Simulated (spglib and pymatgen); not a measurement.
An unreduced description of a crystal follows.

```cif
data_Hg2Sn2Yb2
_chemical_formula_sum 'Hg2 Sn2 Yb2'
_space_group_name_H-M_alt 'P 1'
_space_group_IT_number 1
_cell_length_a 9.11783
_cell_length_b 8.43987
_cell_length_c 11.42902
_cell_angle_alpha 137.600
_cell_angle_beta 24.258
_cell_angle_gamma 117.569
loop_
_space_group_symop_operation_xyz
  'x, y, z'
loop_
_atom_site_label
_atom_site_type_symbol
_atom_site_fract_x
_atom_site_fract_y
_atom_site_fract_z
_atom_site_occupancy
Hg1 Hg 0.05208 0.95859 0.64761 1
Hg2 Hg 0.05208 0.12526 0.14761 1
Sn1 Sn 0.05208 0.52610 0.54845 1
Sn2 Sn 0.05208 0.35943 0.04845 1
Yb1 Yb 0.05208 0.48032 0.83600 1
Yb2 Yb 0.05208 0.98032 0.33600 1
```

What is the symmetry of this crystal? Give space group, standard cell and sites.

Hexagonal, point group 6mm, Pearson symbol hP6; the primitive cell holds 6 atoms. Sites, in one of the equivalent choices of origin:

Space group P6₃mc (No. 186); a = b = 4.8728 Å, c = 7.7066 Å, α = β = 90.00°, γ = 120.00°

| atom | site | symmetry | x | y | z |
|---|---|---|---|---|---|
| Yb | 2a | 3m. | 0.0000 | 0.0000 | 0.2514 |
| Sn | 2b | 3m. | 0.3333 | 0.6667 | 0.0389 |
| Hg | 2b | 3m. | 0.3333 | 0.6667 | 0.4397 |

Structure: Materials Project mp-1077226, relaxed with DFT. By spglib and pymatgen, symprec 0.01 Å.
